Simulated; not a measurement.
# Meshes and cutoff for the phonons of BaAlPb (built on the sites of a database entry of BaAlGe), part 2 of 3

Wanted: convergence of the phonons of BaAlPb (built on the sites of a database entry of BaAlGe) against cost.

DFT LDA, scalar-relativistic, plane waves, PAW.

So far, highest frequency on the path or at a solved wavevector (cm⁻¹): step 3 (phonons on a q mesh) 282. The relaxed cell has a = 4.677, c = 4.972 Å (conventional setting).

The structure was built from a prototype and need not be the compound's stable phase.

## Step 7: Another k mesh, k-mesh 8×8×6, q mesh 2×2×2

The k mesh is changed to 8×8×6 on a small fixed q mesh, to find the coarsest that serves.

Input file input.yaml:

```yaml
crystal:
  lattice:
    - [4.6766645415, -3.0216e-06, 0.0]
    - [-2.3383296539, 4.0501118087, 0.0]
    - [0.0, 0.0, 4.9719999383]
  atoms:
    - { symbol: Ba, position: [0.0, 0.0, 0.0] }
    - { symbol: Al, position: [0.6666666667, 0.3333333333, 0.5] }
    - { symbol: Pb, position: [0.3333333333, 0.6666666667, 0.5] }
kpoints:
  mp_grid: { grid: [8, 8, 6] }
hamiltonian:
  xc: lda
scf:
  occupations: { method: methfessel_paxton, width: 0.2 }
output:
  eigenvalues: true
phonons:
  method: dfpt
  qmesh: [2, 2, 2]
  temperatures: { t_max: 1000, t_step: 50 }
  qpath:
    path:
      - [[0.0, 0.0, 0.0], [0.5, 0.0, 0.0], [0.33333333, 0.33333333, 0.0], [0.0, 0.0, 0.0], [0.0, 0.0, 0.5], [0.5, 0.0, 0.5], [0.33333333, 0.33333333, 0.5], [0.0, 0.0, 0.5]]
      - [[0.5, 0.0, 0.5], [0.5, 0.0, 0.0]]
      - [[0.33333333, 0.33333333, 0.5], [0.33333333, 0.33333333, 0.0]]
    npoints: 10
```

Command:

```
$ dft run input.yaml --threads 8 --pin off --max-ram 14336MiB --backend cpu --events-out ev --progress --plain --runs-dir out
```

Numbers of over 12 decimals in the logs are rounded to 6 here.

What it wrote:

```text
[...]
Crystal: 3 atoms, lattice volume = 94.175 Å³
Basis set: ecut = 420 eV, 1883 PW (Γ), exchange–correlation on 64×64×72 points (8 copies of the dense FFT grid, shifted against one another)
Bands: 18, of which v1, the nominal top of the filled ones, is band 14 counted from 1 (13 counted from 0)
Symmetry: 12 space group operations
k-points: 40 of 384 (time reversal used)
[...]
k-point 39: bands = [... 10 lower, 2.9536, 5.8811, 7.4046, 8.0202, 10.7809, 11.6502, 12.3744, 12.7320]
[...]
ASR residual: 7.753e-5 → 0.000e0 eV/Å²; symmetrization residual: 2.871e-6 eV/Å²
  ASR residual per site (eV/Å²): 2.36e-5 3.55e-6 7.75e-5
  Γ frequencies (cm⁻¹): -63.55 0.00 0.00 0.00 87.48 87.48 105.80 283.85 283.85
--- Phonons (arbitrary-q DFPT): 4 irreducible q on the 2×2×2 mesh ---
[...]
interpolated dispersion: 93 rows × 9 modes
[...]
[key lines of the parts left out:]
SCF converged after 10 iterations
Free energy (F): -17895.951983 eV
Fermi energy:    8.528184 eV
```

It took 69 s on 8 threads of Arm Neoverse V2, shared host; peak memory 1 GiB.

Frequencies (cm⁻¹) solved at each irreducible wavevector; negative means imaginary. Frequencies by wavevector, by row:

```
q in reciprocal lattice units  star  mode 1  mode 2  mode 3  mode 4  mode 5  mode 6  mode 7  mode 8  mode 9
                        0 0 0     1   -63.5       0       0       0    87.5    87.5   105.8   283.9   283.9
                     0 0 -0.5     1   -87.4      53      53    66.5    75.9    75.9    94.1   282.2   282.2
                     0 -0.5 0     3   -59.2    50.5    53.1    71.5    76.9    89.4   100.8   275.6   276.4
                  0 -0.5 -0.5     3   -94.1      31      57    71.6    77.7      84   103.8   271.3     278
```

The highest optical mode at the zone centre (no LO-TO term) is 283.9 cm⁻¹, +1.6 cm⁻¹ against the base run.

## Step 8: Another k mesh, q mesh 2×2×2

The k mesh is changed to 12×12×8 on a small fixed q mesh, to find the coarsest that serves.

input.yaml: that of step 7 with these lines changed.

```diff
@@ -10,3 +10,3 @@
 kpoints:
-  mp_grid: { grid: [8, 8, 6] }
+  mp_grid: { grid: [12, 12, 8] }
 hamiltonian:
```

What it wrote:

```text
[...]
Crystal: 3 atoms, lattice volume = 94.175 Å³
Basis set: ecut = 420 eV, 1883 PW (Γ), exchange–correlation on 64×64×72 points (8 copies of the dense FFT grid, shifted against one another)
Bands: 18, of which v1, the nominal top of the filled ones, is band 14 counted from 1 (13 counted from 0)
Symmetry: 12 space group operations
k-points: 95 of 1152 (time reversal used)
[...]
k-point 94: bands = [... 10 lower, 2.8871, 5.8497, 7.4491, 8.0619, 11.1080, 11.4822, 12.1605, 12.7866]
[...]
ASR residual: 6.939e-5 → 0.000e0 eV/Å²; symmetrization residual: 4.254e-6 eV/Å²
  ASR residual per site (eV/Å²): 1.86e-5 2.88e-6 6.94e-5
  Γ frequencies (cm⁻¹): -60.35 0.00 0.00 0.00 88.17 88.17 102.54 282.27 282.27
--- Phonons (arbitrary-q DFPT): 4 irreducible q on the 2×2×2 mesh ---
[...]
interpolated dispersion: 93 rows × 9 modes
[...]
[key lines of the parts left out:]
SCF converged after 10 iterations
Free energy (F): -17895.944427 eV
Fermi energy:    8.514847 eV
```

Wall time 2.8 min (8 threads); peak memory 1.9 GiB.

Frequencies (cm⁻¹) solved at each irreducible wavevector; negative means imaginary. Frequencies by wavevector, by row:

```
q in reciprocal lattice units  star  mode 1  mode 2  mode 3  mode 4  mode 5  mode 6  mode 7  mode 8  mode 9
                        0 0 0     1   -60.4       0       0       0    88.2    88.2   102.5   282.3   282.3
                     0 0 -0.5     1   -83.5    53.1    53.1    66.2    76.3    76.3    92.4   282.3   282.3
                     0 -0.5 0     3   -56.2    49.6      53    72.7    77.4    89.6   100.9   275.9   276.5
                  0 -0.5 -0.5     3   -88.6    32.2    55.5    72.2    77.5      85   103.9   270.7   276.5
```

The highest optical mode at the zone centre (no LO-TO term) is 282.3 cm⁻¹, +0.0 cm⁻¹ against the base run.

## Step 9: Another k mesh, k-mesh 18×18×12, q mesh 2×2×2

The k mesh is changed to 18×18×12 on a small fixed q mesh, to find the coarsest that serves.

input.yaml: that of step 8 with these lines changed.

```diff
@@ -10,3 +10,3 @@
 kpoints:
-  mp_grid: { grid: [12, 12, 8] }
+  mp_grid: { grid: [18, 18, 12] }
 hamiltonian:
```

What it wrote:

```text
[...]
Crystal: 3 atoms, lattice volume = 94.175 Å³
Basis set: ecut = 420 eV, 1883 PW (Γ), exchange–correlation on 64×64×72 points (8 copies of the dense FFT grid, shifted against one another)
Bands: 18, of which v1, the nominal top of the filled ones, is band 14 counted from 1 (13 counted from 0)
Symmetry: 12 space group operations
k-points: 259 of 3888 (time reversal used)
[...]
k-point 258: bands = [... 10 lower, 2.8897, 5.8514, 7.4500, 8.0627, 11.1086, 11.4820, 12.1614, 12.7845]
[...]
ASR residual: 8.247e-5 → 0.000e0 eV/Å²; symmetrization residual: 2.906e-6 eV/Å²
  ASR residual per site (eV/Å²): 2.11e-5 4.15e-6 8.25e-5
  Γ frequencies (cm⁻¹): -61.84 0.00 0.00 0.00 88.00 88.00 103.05 283.47 283.47
--- Phonons (arbitrary-q DFPT): 4 irreducible q on the 2×2×2 mesh ---
[...]
interpolated dispersion: 93 rows × 9 modes
[...]
[key lines of the parts left out:]
SCF converged after 10 iterations
Free energy (F): -17895.946557 eV
Fermi energy:    8.513814 eV
```

It took 8.4 min on 8 threads; peak memory 4.8 GiB.

The highest optical mode at the zone centre (no LO-TO term) is 283.5 cm⁻¹, +1.2 cm⁻¹ against the base run.

## Step 10: Side by side

Times are for 8 threads of Arm Neoverse V2, shared host. The runs compared:

```
no.    k-mesh  lowest mode on the q mesh (acoustic modes at Γ apart) (cm⁻¹)  highest frequency on the path or at a solved wavevector (cm⁻¹)     time  memory (GiB)
  1     8×8×6                                                        -94.11                                                           283.9     69 s             1
  2   12×12×8                                                        -88.62                                                           282.3  2.8 min           1.9
  3  18×18×12                                                        -90.84                                                           283.5  8.4 min           4.8
```

The runs together. Table of phonon density of states by wavenumber; read off at these points; values in 1/cm⁻¹/cell:

```
wavenumber (cm⁻¹)    8×8×6  12×12×8  18×18×12
              -98   1.9e-4        -         -
              -78   0.0198   0.0237    0.0206
              -62   0.0309   0.0294    0.0236
              -42        0   8.7e-4   0.00337
              -28        0        0         0
               -8        0        0         0
               12  0.00151  0.00157   0.00156
               28   0.0174   0.0144    0.0139
               38   0.0853   0.0908    0.0863
               48    0.042   0.0422    0.0439
               58   0.0689   0.0618    0.0657
               68   0.0192   0.0192    0.0186
               78    0.188    0.201     0.203
               82    0.139    0.145     0.145
              102    0.122    0.103     0.111
              118        0        0         0
              138        0        0         0
              158        0        0         0
              172        0        0         0
              192        0        0         0
              212        0        0         0
              228        0        0         0
              248        0        0         0
              262        0        0         0
              278    0.203    0.221     0.206
              282   0.0853    0.064    0.0855
```

The runs together, line Al. The partial phonon density of states, Al by wavenumber; read off at these points; values in 1/cm⁻¹/cell:

```
wavenumber (cm⁻¹)    8×8×6  12×12×8  18×18×12
           -100.0  0.00139        -         -
            -90.0   0.0287   0.0141    0.0201
            -84.2   0.0188   0.0314    0.0276
            -80.0   0.0212   0.0220    0.0171
            -70.0   0.0184   0.0152    0.0133
            -60.0   0.0163   0.0213    0.0178
            -50.0  0.00309  0.00599   0.00836
            -40.0   7.6e-5   5.8e-4   0.00255
            -30.0        0        0    3.4e-4
            -20.0        0        0    7.4e-7
            -10.0        0        0         0
              0.0   1.0e-5   1.0e-5    1.0e-5
             10.0   7.2e-5   7.8e-5    7.4e-5
             20.0   3.7e-4   3.9e-4    3.8e-4
             30.0  0.00164  0.00171   0.00161
             40.0  0.00610  0.00640   0.00650
             50.0  0.00477  0.00502   0.00513
             60.0  0.00470  0.00436   0.00458
             70.0  0.00142  0.00139   0.00141
             80.0  0.00324  0.00328   0.00327
             90.0  0.00167  0.00200   0.00216
            100.0  0.00472  0.00466   0.00476
            110.0   2.0e-4   5.2e-5    8.8e-5
            120.0        0        0         0
            130.0        0        0         0
            140.0        0        0         0
            150.0        0        0         0
            160.0        0        0         0
            170.0        0        0         0
            180.0        0        0         0
            190.0        0        0         0
            200.0        0        0         0
            210.0        0        0         0
            220.0        0        0         0
            230.0        0        0         0
            240.0        0        0         0
            250.0        0        0         0
            260.0   2.9e-4   7.5e-4    3.1e-4
            270.0   0.0554   0.0590    0.0542
            280.0    0.150    0.140     0.150
            290.0  0.00140  0.00104   0.00144
            300.0        0        -         -
```

## Step 11: Another cutoff, cutoff 170 eV, q mesh 2×2×2

The cutoff is set to 170 eV on a small fixed q mesh.

input.yaml: that of step 9 with these lines changed.

```diff
@@ -10,3 +10,3 @@
 kpoints:
-  mp_grid: { grid: [18, 18, 12] }
+  mp_grid: { grid: [12, 12, 8] }
 hamiltonian:
@@ -27 +27,3 @@
     npoints: 10
+basis:
+  ecutwfc: 170
```

What it wrote:

```text
Warning: basis.ecutwfc = 170 eV is below the records' recommended 420 eV, and the density's cutoff is lower with it unless basis.ecutrho_ratio is high enough to keep the records' density cutoff: compare with a run at a higher cutoff
[...]
Crystal: 3 atoms, lattice volume = 94.175 Å³
Basis set: ecut = 170 eV, 455 PW (Γ), exchange–correlation on 40×40×48 points (8 copies of the dense FFT grid, shifted against one another)
Bands: 18, of which v1, the nominal top of the filled ones, is band 14 counted from 1 (13 counted from 0)
Symmetry: 12 space group operations
k-points: 95 of 1152 (time reversal used)
[...]
SCF iter   1: F=—  HF=-17879.289540 eV  |F-HF|=—  |Δ(HF+E_count)|=         —  Δρ=8.65e-2  dr2=4.47e0  ethr=1.77e-3  ⟨swp⟩=6.3  Hψ=9757  notcnv=0
[...]
SCF iter  11: F=-17877.192448 eV  HF=-17877.192448 eV  |F-HF|=0.00e0  |Δ(HF+E_count)|=    0.00e0  S|Δr|=    0.00e0  Δρ=2.85e-8  dr2=1.17e-12  ethr=1.00e-12  ⟨swp⟩=5.0  Hψ=6313  notcnv=0
SCF 1 converged in 11 iterations: F = -17877.192448 eV  dr2 = 1.17e-12
[...]
SCF converged after 11 iterations
[...]
Free energy (F): -17877.192448 eV
[...]
Internal energy: -17877.192838 eV  (E = F + TS)
E sigma→0 (E₀):  -17877.192546 eV
Entropy (-TS):   0.000390 eV (0.130 meV/atom)
Fermi energy:    8.708451 eV
[...]
--- Band table (eV; the first three rows and the last of 95) ---
  k-point 0: bands = [... 10 lower, 7.1228, 7.7938, 7.7938, 7.9247, 8.8445, 11.5304, 11.5304, 12.0427]
  k-point 1: bands = [... 10 lower, 6.9102, 7.5840, 7.7663, 7.7663, 9.3630, 10.8992, 10.8992, 12.2934]
  k-point 2: bands = [... 10 lower, 6.2232, 7.5465, 7.9436, 7.9436, 10.2160, 10.3197, 10.3197, 11.6262]
  k-point 94: bands = [... 10 lower, 2.9761, 6.1100, 7.6837, 8.2775, 11.1489, 11.7378, 12.3381, 12.9830]
[...]
ASR residual: 4.878e-5 → 0.000e0 eV/Å²; symmetrization residual: 6.526e-6 eV/Å²
  ASR residual per site (eV/Å²): 3.22e-6 6.70e-6 4.88e-5
  Γ frequencies (cm⁻¹): -89.66 0.00 0.00 0.00 102.63 102.63 124.47 317.05 317.05
--- Phonons (arbitrary-q DFPT): 4 irreducible q on the 2×2×2 mesh ---
[...]
interpolated dispersion: 93 rows × 9 modes
[...]
```

Elapsed: 54 s, on 8 threads; peak memory 0.91 GiB; 6.4 min of CPU time.

The run finished; it serves as a test, and its numbers are not taken as the result.

## Step 12: Another cutoff, cutoff 230 eV, q mesh 2×2×2

The cutoff is set to 230 eV on a small fixed q mesh.

input.yaml: that of step 11 with these lines changed.

```diff
@@ -28,2 +28,2 @@
 basis:
-  ecutwfc: 170
+  ecutwfc: 230
```

What it wrote:

```text
[...]
Crystal: 3 atoms, lattice volume = 94.175 Å³
Basis set: ecut = 230 eV, 763 PW (Γ), exchange–correlation on 48×48×50 points (8 copies of the dense FFT grid, shifted against one another)
Bands: 18, of which v1, the nominal top of the filled ones, is band 14 counted from 1 (13 counted from 0)
Symmetry: 12 space group operations
k-points: 95 of 1152 (time reversal used)
[...]
SCF iter   1: F=—  HF=-17894.027724 eV  |F-HF|=—  |Δ(HF+E_count)|=         —  Δρ=2.01e-2  dr2=2.02e-1  ethr=1.77e-3  ⟨swp⟩=6.7  Hψ=9831  notcnv=0
[...]
SCF iter  10: F=-17893.938752 eV  HF=-17893.938752 eV  |F-HF|=3.64e-12  |Δ(HF+E_count)|=  3.64e-12  S|Δr|=    0.00e0  Δρ=5.52e-8  dr2=3.11e-12  ethr=1.00e-12  ⟨swp⟩=6.2  Hψ=7739  notcnv=0
the search or the solves at the SCF's close seem to have found levels that the self-consistency loop had missed (the run counts 1). By its estimate they hold under 1e-12 electrons; where the run keeps them, the occupations were computed again with them
SCF 1 converged in 10 iterations: F = -17893.938752 eV  dr2 = 3.11e-12
[...]
SCF converged after 10 iterations
[...]
Free energy (F): -17893.938752 eV
[...]
Internal energy: -17893.939431 eV  (E = F + TS)
E sigma→0 (E₀):  -17893.938922 eV
Entropy (-TS):   0.000678 eV (0.226 meV/atom)
Fermi energy:    8.557774 eV
[...]
--- Band table (eV; the first three rows and the last of 95) ---
  k-point 0: bands = [... 10 lower, 7.3256, 7.4185, 7.4185, 7.6758, 8.7191, 11.2391, 11.2391, 11.9137]
  k-point 1: bands = [... 10 lower, 6.8667, 7.4844, 7.4844, 7.6098, 9.2353, 10.6807, 10.6807, 12.1111]
  k-point 2: bands = [... 10 lower, 6.0391, 7.6358, 7.6358, 7.7180, 10.0533, 10.1005, 10.1005, 11.4563]
  k-point 94: bands = [... 10 lower, 2.8897, 5.9315, 7.4953, 8.1149, 11.1442, 11.5193, 12.2243, 12.8403]
[...]
ASR residual: 6.606e-5 → 0.000e0 eV/Å²; symmetrization residual: 7.187e-6 eV/Å²
  ASR residual per site (eV/Å²): 5.57e-6 1.10e-5 6.61e-5
  Γ frequencies (cm⁻¹): -64.14 0.00 0.00 0.00 89.67 89.67 104.87 277.51 277.51
--- Phonons (arbitrary-q DFPT): 4 irreducible q on the 2×2×2 mesh ---
[...]
interpolated dispersion: 93 rows × 9 modes
[...]
```

Elapsed: 80 s, on 8 threads; peak memory 1.1 GiB; 9.9 min of CPU time.

The run finished; it serves as a test, and its numbers are not taken as the result.

## Step 13: Another cutoff, cutoff 290 eV, q mesh 2×2×2

The cutoff is set to 290 eV on a small fixed q mesh.

input.yaml: that of step 12 with these lines changed.

```diff
@@ -28,2 +28,2 @@
 basis:
-  ecutwfc: 230
+  ecutwfc: 290
```

What it wrote:

```text
[...]
Crystal: 3 atoms, lattice volume = 94.175 Å³
Basis set: ecut = 290 eV, 1081 PW (Γ), exchange–correlation on 54×54×60 points (8 copies of the dense FFT grid, shifted against one another)
Bands: 18, of which v1, the nominal top of the filled ones, is band 14 counted from 1 (13 counted from 0)
Symmetry: 12 space group operations
k-points: 95 of 1152 (time reversal used)
[...]
SCF iter   1: F=—  HF=-17895.798165 eV  |F-HF|=—  |Δ(HF+E_count)|=         —  Δρ=5.41e-3  dr2=2.13e-2  ethr=1.77e-3  ⟨swp⟩=7.3  Hψ=9881  notcnv=0
[...]
SCF iter  10: F=-17895.789180 eV  HF=-17895.789180 eV  |F-HF|=0.00e0  |Δ(HF+E_count)|=  1.09e-11  S|Δr|=    0.00e0  Δρ=6.04e-8  dr2=2.74e-12  ethr=1.00e-12  ⟨swp⟩=6.5  Hψ=8448  notcnv=0
SCF 1 converged in 10 iterations: F = -17895.789180 eV  dr2 = 2.74e-12
[...]
SCF converged after 10 iterations
[...]
Free energy (F): -17895.789180 eV
[...]
Internal energy: -17895.789874 eV  (E = F + TS)
E sigma→0 (E₀):  -17895.789353 eV
Entropy (-TS):   0.000694 eV (0.231 meV/atom)
Fermi energy:    8.522546 eV
[...]
--- Band table (eV; the first three rows and the last of 95) ---
  k-point 0: bands = [... 10 lower, 7.3615, 7.3682, 7.3682, 7.6096, 8.7051, 11.1716, 11.1716, 11.8901]
  k-point 1: bands = [... 10 lower, 6.8388, 7.4206, 7.4206, 7.6273, 9.2050, 10.6381, 10.6381, 12.0664]
  k-point 2: bands = [... 10 lower, 6.0082, 7.5632, 7.5632, 7.7517, 10.0172, 10.0657, 10.0657, 11.4162]
  k-point 94: bands = [... 10 lower, 2.8821, 5.8657, 7.4563, 8.0731, 11.1174, 11.4867, 12.1643, 12.7966]
[...]
ASR residual: 8.010e-5 → 0.000e0 eV/Å²; symmetrization residual: 5.585e-6 eV/Å²
  ASR residual per site (eV/Å²): 9.93e-6 1.04e-5 8.01e-5
  Γ frequencies (cm⁻¹): -62.57 0.00 0.00 0.00 88.48 88.48 102.84 281.80 281.80
--- Phonons (arbitrary-q DFPT): 4 irreducible q on the 2×2×2 mesh ---
[...]
interpolated dispersion: 93 rows × 9 modes
[...]
```

The job ended after 1.9 min (8 threads; peak memory 1.3 GiB; 14 min of CPU time).

The run finished; it serves as a test, and its numbers are not taken as the result.

[end of part 2 of 3]

[Logs are printed without paths, hosts, clocks, repeated set-up lines and the standing remarks that a program may print on its own settings, such as how far it seeks lower states.]

[Hosts, paths, dates, database ids (printed as entryN), source tags and the programs' standing remarks are cut or masked in the printed files.]
